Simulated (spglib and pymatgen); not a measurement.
Film: Ba2HoCu3O7, Pmmm (No. 47), a = 3.8367 Å, b = 3.9193 Å, c = 11.7912 Å, α = β = γ = 90.00°.

Substrate: GaAs, F-43m (No. 216), a = b = c = 5.7502 Å, α = β = γ = 90.00°; face (111).

**Question.** How well do low-index faces of Ba2HoCu3O7 match GaAs (111)? Give a small common cell within about 3 % in length and 1 % in angle.

**Answer.** One answer among several that fit: lattice matching after Zur and McGill, cells up to 250 Å², about 3 % in length and 1 % in angle, strain as put on the film; geometry alone, chemistry at the interface ignored.

| film face | film meshes | substrate meshes | area (Å²) | side 1 (Å) | side 2 (Å) | angle (°) | strain 1 (%) | strain 2 (%) |
|---|---|---|---|---|---|---|---|---|
| (100) | none | – | – | – | – | – | – | – |
| (010) | none | – | – | – | – | – | – | – |
| (001) | 14 | 15 | 214.8 | 12.20 | 17.72 | 83.4 | +0.3 | +1.5 |
| (110) | none | – | – | – | – | – | – | – |

GaAs: The structure is the DFT-relaxed one (GGA, GGA+U or r2SCAN) of Materials Project entry mp-2534.

The structure is the DFT-relaxed one (GGA, GGA+U or r2SCAN) of Materials Project entry mp-6616. Worked out with spglib and pymatgen to 0.01 Å.
